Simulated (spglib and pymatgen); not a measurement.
**Ca2CuAs2H4O10 structure problem**

This cell was written in a non-standard basis with a shifted origin.

```yaml
crystal:
  lattice:
    - [0.00000, -12.85515, 0.00000]
    - [2.12570, 12.85515, -5.48362]
    - [6.02009, 12.85515, 0.00000]
  atoms:
    - { symbol: As, position: [0.53213, 0.18632, 0.48448] }
    - { symbol: As, position: [0.28753, 0.68632, 0.48448] }
    - { symbol: As, position: [0.65013, 0.09272, 0.94068] }
    - { symbol: As, position: [0.89473, 0.59272, 0.94068] }
    - { symbol: Ca, position: [0.55813, 0.92002, 0.27698] }
    - { symbol: Ca, position: [0.86833, 0.85902, 0.14818] }
    - { symbol: Ca, position: [0.31393, 0.42002, 0.27698] }
    - { symbol: Ca, position: [0.62413, 0.35902, 0.14818] }
    - { symbol: Cu, position: [0.09113, 0.63952, 0.71258] }
    - { symbol: Cu, position: [0.09113, 0.13952, 0.71258] }
    - { symbol: H, position: [0.85283, 0.84142, 0.41488] }
    - { symbol: H, position: [0.21713, 0.14882, 0.62308] }
    - { symbol: H, position: [0.80473, 0.64882, 0.62308] }
    - { symbol: H, position: [0.96513, 0.13022, 0.80208] }
    - { symbol: H, position: [0.37753, 0.63022, 0.80208] }
    - { symbol: H, position: [0.13783, 0.34142, 0.41488] }
    - { symbol: H, position: [0.04443, 0.93762, 0.01028] }
    - { symbol: H, position: [0.32943, 0.43762, 0.01028] }
    - { symbol: O, position: [0.13083, 0.45612, 0.47378] }
    - { symbol: O, position: [0.37123, 0.60622, 0.89048] }
    - { symbol: O, position: [0.39943, 0.19632, 0.25728] }
    - { symbol: O, position: [0.53293, 0.82542, 0.02168] }
    - { symbol: O, position: [0.19643, 0.58272, 0.16788] }
    - { symbol: O, position: [0.97523, 0.32292, 0.95138] }
    - { symbol: O, position: [0.54293, 0.95362, 0.40348] }
    - { symbol: O, position: [0.98583, 0.69632, 0.25728] }
    - { symbol: O, position: [0.20703, 0.95612, 0.47378] }
    - { symbol: O, position: [0.78283, 0.08272, 0.16788] }
    - { symbol: O, position: [0.10023, 0.10622, 0.89048] }
    - { symbol: O, position: [0.08203, 0.17282, 0.53468] }
    - { symbol: O, position: [0.63933, 0.32542, 0.02168] }
    - { symbol: O, position: [0.44033, 0.62192, 0.75778] }
    - { symbol: O, position: [0.81103, 0.67282, 0.53468] }
    - { symbol: O, position: [0.64933, 0.45362, 0.40348] }
    - { symbol: O, position: [0.74193, 0.65712, 0.66738] }
    - { symbol: O, position: [0.05143, 0.82292, 0.95138] }
    - { symbol: O, position: [0.79713, 0.12192, 0.75778] }
    - { symbol: O, position: [0.38513, 0.15712, 0.66738] }
```

**Question.** What is the symmetry of this crystal? Give space group, standard cell and sites.

**Answer.** Monoclinic, point group 2/m, Pearson symbol mP38; the primitive cell holds 38 atoms. Sites, in one of the equivalent choices of origin:

Space group P2₁/c (No. 14); a = 6.0201 Å, b = 12.8552 Å, c = 5.8812 Å, α = γ = 90.00°, β = 111.19°

```csv
atom,site,symmetry,x,y,z
Ca,4e,1,0.4356,0.3779,0.2805
Cu,2a,-1,0.0000,0.0000,0.0000
H,4e,1,0.2977,0.1425,0.2019
H,4e,1,0.0895,0.2062,0.0093
As,4e,1,0.2281,0.6223,0.0468
O,4e,1,0.7612,0.4619,0.1834
O,4e,1,0.6909,0.0532,0.1859
O,4e,1,0.0452,0.3216,0.0176
O,4e,1,0.5447,0.2068,0.4432
O,4e,1,0.1779,0.1355,0.0333
```

Coordinates from mp-1202137 of the Materials Project (computed, not measured). (spglib and pymatgen; tolerance 0.01 Å.)
